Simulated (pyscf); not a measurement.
Optimised with ωB97X-D3(BJ)/def2-SVP in PySCF.

Q: Estimate the classical barrier height and the reaction energy of `[OH][SiH2][O][Si]([OH])([F])[F]` + `[H][H]` -> `[OH][Si]([OH])([F])[F]` + `[OH][SiH3]` at ωB97M-D3(BJ)/def2-TZVP. The step runs on the singlet surface, breaks O–Si, H–H and forms H–O, H–Si; take the separated reactants as zero.

A: ΔE‡ = 57.2 kcal/mol, ΔE = +25.8 kcal/mol. Zero-point energy shifts the barrier by +3.3 kcal/mol. It is a four-centre exchange, with an imaginary mode of 1248i cm⁻¹. On the product side the descent ends in a bound adduct (not fully relaxed), 8.2 kcal/mol under the separated species and 38.8 kcal/mol under the saddle at ωB97X-D3(BJ)/def2-TZVP. One saddle was located; it need not be the lowest between these sides.
